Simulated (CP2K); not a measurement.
Methylenecyclopropane has these distinct C atoms: C1 (bonded to C and 2 H), C2 (bonded to 3 C) and C3 (bonded to 2 C and 2 H).

```xyz
10

C     1.6156   -0.4898   -0.0326
C     0.3458   -0.1061   -0.0064
C    -1.0760   -0.4807   -0.0257
C    -0.6262    0.9954    0.0600
H     2.4275    0.2381    0.0084
H     1.8868   -1.5448   -0.0957
H    -1.5147   -0.9281    0.8679
H    -1.5175   -0.8209   -0.9641
H    -0.7720    1.6225   -0.8214
H    -0.7693    1.5144    1.0097
```

Their partial C K spectra (CP2K XAS_TDP, all-electron GAPW, PBEh(45%), aug-cc-pVDZ, TDA, GW2X-corrected core level, no relativity) are given in random order, each times the number of alike atoms.

Gaussian full width 0.5 eV, oscillator strength per eV, alike atoms added, rows of zeros left out:

```
E (eV)  curve 1  curve 2  curve 3
286.50    0.000    0.000    0.009
286.75    0.000    0.005    0.059
287.00    0.000    0.040    0.098
287.25    0.000    0.086    0.041
287.50    0.000    0.047    0.004
287.75    0.000    0.007    0.000
289.00    0.001    0.000    0.000
289.25    0.008    0.000    0.000
289.50    0.016    0.000    0.000
289.75    0.011    0.001    0.000
290.00    0.013    0.007    0.000
290.25    0.023    0.014    0.002
290.50    0.044    0.030    0.014
290.75    0.069    0.029    0.034
291.00    0.047    0.015    0.034
291.25    0.058    0.015    0.030
291.50    0.073    0.013    0.014
291.75    0.058    0.005    0.004
292.00    0.036    0.006    0.010
292.25    0.039    0.013    0.017
292.50    0.025    0.016    0.010
292.75    0.017    0.019    0.003
293.00    0.056    0.014    0.004
293.25    0.101    0.008    0.008
293.50    0.094    0.005    0.007
293.75    0.052    0.006    0.004
294.00    0.026    0.013    0.006
294.25    0.020    0.013    0.010
294.50    0.026    0.007    0.008
294.75    0.038    0.002    0.010
295.00    0.050    0.001    0.012
295.25    0.072    0.002    0.011
295.50    0.061    0.002    0.016
295.75    0.027    0.001    0.017
296.00    0.027    0.005    0.006
296.25    0.026    0.024    0.002
296.50    0.011    0.036    0.002
296.75    0.010    0.028    0.001
297.00    0.011    0.010    0.001
297.25    0.008    0.001    0.003
```

Q: Which curve belongs to which atom?

Curve 1: C3 (bonded to 2 C and 2 H), leading line at 290.73 eV (f = 0.018 an atom), ionisation energy 292.10 eV, term value 1.37 eV. Curve 2: C1 (bonded to C and 2 H), leading line at 287.26 eV (f = 0.046 an atom), ionisation energy 291.87 eV, term value 4.61 eV. Curve 3: C2 (bonded to 3 C), leading line at 286.97 eV (f = 0.053 an atom), ionisation energy 291.92 eV, term value 4.95 eV. The leading line of an atom is its first one with 35 % of the strongest within 2.5 eV of its lowest line over the strength cut. A line lies at the core ionisation energy, which rises as an atom loses charge to its neighbours or to a π system, less the term value, which is large for a low π* or σ* orbital with weight on that atom.

The run (CP2K, core-level spectrum, PBEh(45%), all-electron, C4H6, 10 atoms, basis aug-cc-pVDZ) took 19 s on 2 threads of Arm Neoverse V2, shared host.

[Banner, clock and machine lines of the logs are left out without a mark of their own.]

[Logs are printed without paths, hosts, clocks, repeated set-up lines and the standing remarks that a program may print on its own settings, such as how far it seeks lower states.]

[Hosts, paths, dates, database ids (printed as entryN), source tags and the programs' standing remarks are cut or masked in the printed files.]
